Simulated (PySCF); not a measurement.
Gas-phase reaction: TiCl₃NH₂ + HCl ⇌ TiCl₄ + NH₃

Energies from PySCF, thermal terms from the rigid-rotor harmonic-oscillator model, ideal gas at 1 bar. † marks an energy on the PBE0/def2-TZVP geometry and frequencies; other levels use their own. All species are closed-shell singlets. B3LYP is the form with VWN-RPA correlation. TiCl₃NH₂: computed as isolated molecules; such fragments, hydroxides, amides, oligomers or adducts are transient or little studied in the gas.

```tsv
level	ΔH°(298 K), kJ
B3LYP/def2-TZVP†	-59
M06-2X/def2-TZVP†	-51
PBE/def2-SVP	[?]
PBE/def2-TZVP†	[?]
PBE0/def2-QZVP†	-61
PBE0/def2-TZVP	-59
r2SCAN/def2-TZVP†	[?]
```

### Question
What belongs in the gaps?

### Answer

- PBE/def2-SVP, ΔH°(298 K), kJ: -56
- PBE/def2-TZVP†, ΔH°(298 K), kJ: -63
- r2SCAN/def2-TZVP†, ΔH°(298 K), kJ: -64
